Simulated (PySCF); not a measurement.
Gas-phase reaction: 2 GaBr3 + 6 H ⇌ Ga2H6 + 3 Br2

Computed with PySCF and rigid-rotor harmonic-oscillator thermochemistry at 1 bar. † marks an energy on the PBE0/def2-TZVP geometry and frequencies; other levels use their own. MP2 and CCSD(T) freeze the core. Open shells (unrestricted): H (multiplicity 2); the rest are closed-shell singlets. Br, Ga: all electrons, no relativistic terms. Ga2H6: computed as isolated molecules; such fragments, hydroxides, amides, oligomers or adducts are transient or little studied in the gas. MP2 isn't extrapolated to the basis-set limit; its ΔH°(298 K) is -171.7 kJ in def2-SVP and -263.5 kJ in def2-TZVPP. CCSD(T) isn't extrapolated to the basis-set limit; its ΔH°(298 K) is -303.9 kJ in def2-SVP and -386.7 kJ in def2-TZVPP. The harmonic model lacks anharmonicity and excited electronic states, which grow with temperature; levels with a mode under 35 cm⁻¹ are left out. Soft modes under 120 cm⁻¹ make the harmonic entropy rough for GaBr3.

```tsv
level	ΔE electronic, kJ	ΔH°(298 K), kJ	ΔS°(298 K), J/K	ΔG°(2500 K), kJ
CCSD(T)/def2-TZVPP†	-462	-387	-377	704
HF/def2-TZVP†	-90	-15	-377	1075
MP2/def2-SVP†	-247	-172	-377	919
MP2/def2-TZVPP†	-338	-263	-377	827
PBE0/def2-TZVP	-450	-376	-377	715
r2SCAN/def2-TZVP†	-463	-388	-377	703
ωB97M-V/def2-TZVP†	-488	-413	-377	678
```
ΔH° is lowest at ωB97M-V/def2-TZVP† and highest at HF/def2-TZVP†. No reference value is set beside these.
